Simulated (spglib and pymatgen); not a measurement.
Ba2CoWO6: a form to analyse

A powder of Ba₂CoWO₆ is tetragonal.

Simulated powder pattern, Fe Kα, λ = 1.93735 Å (kinematic, ideal powder, no thermal factors, no anomalous dispersion; the 18 strongest lines at most, above 1 %, up to 2θ = 90°):

| 2θ (°) | I/Imax (%) |
|---|---|
| 23.51 | 24 |
| 38.62 | 100 |
| 39.33 | 48 |
| 45.08 | 3.8 |
| 46.33 | 8.1 |
| 48.09 | 3.1 |
| 54.68 | 15 |
| 56.84 | 27 |
| 61.35 | 3.1 |
| 62.36 | 1.7 |
| 69.41 | 20 |
| 70.84 | 37 |
| 76.27 | 2.6 |
| 82.82 | 19 |
| 84.62 | 9.0 |
| 86.69 | 2.0 |
| 88.48 | 1.7 |
| 89.38 | 1.8 |

What lattice and cell parameters give these lines?

Centring I, a = b = 5.756 Å, c = 8.437 Å, α = β = γ = 90.00°. Lines: 23.51° (101), 38.62° (112), 39.33° (200), 45.08° (103), 46.33° (211), 48.09° (202), 54.68° (004), 56.84° (220), 61.35° (213), 62.36° (301), 69.41° (204), 70.84° (312), 76.27° (321), 82.82° (224), 84.62° (400), 86.69° (215), 88.48° (323), 89.38° (411). The structure behind the pattern has space group I4/mmm (No. 139); the lines alone need not fix it.

The structure is the DFT-relaxed one (GGA, GGA+U or r2SCAN) of Materials Project entry mp-1274542. Analysis: spglib and pymatgen, 0.01 Å.
